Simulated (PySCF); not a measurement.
Job for PySCF: R-MP2/6-31G* on C3H8O (SMILES CC(C)O) with ghost functions, monomers drawn apart or pushed together.

```python
from pyscf import gto, scf, dft, mp
from pyscf.data.elements import chemcore

mol = gto.M(
    atom='''
    C     1.37389426   -1.09404968    5.39625882
    C     0.46571255    0.07829319    5.73458470
    C     1.03632668    1.41130656    5.29055834
    O    -0.81333165   -0.05826819    5.07640049
    H     2.33626758   -0.99073868    5.90139411
    H     1.54620341   -1.14097286    4.31981886
    H     0.93082240   -2.04001480    5.71841068
    H     0.28866576    0.10479376    6.81656808
    H     0.34431463    2.22045083    5.52577813
    H     1.21555784    1.40398695    4.21416711
    H     1.98186266    1.60513672    5.79870824
    H    -1.20192832   -0.90306187    5.33031529
    ghost-O   -0.50999344   -0.24998942    0.81977079
    ghost-H   -0.89635129    0.48937373    0.34103602
    ghost-H   -0.84043481   -0.16947427    1.73175371
    ''',
    basis='6-31g*',
    cart=True,
    charge=0, spin=0, verbose=3, max_memory=1800)
mf = scf.RHF(mol)
mf.conv_tol = 1e-8
mf.max_cycle = 100
mf.kernel()
if not mf.converged:
    mf = mf.newton().run(mf.mo_coeff, mf.mo_occ)
pt = mp.MP2(mf, frozen=chemcore(mol)).run()
```

Task: Give the final energy of this run.

Result: -193.6900 hartree.
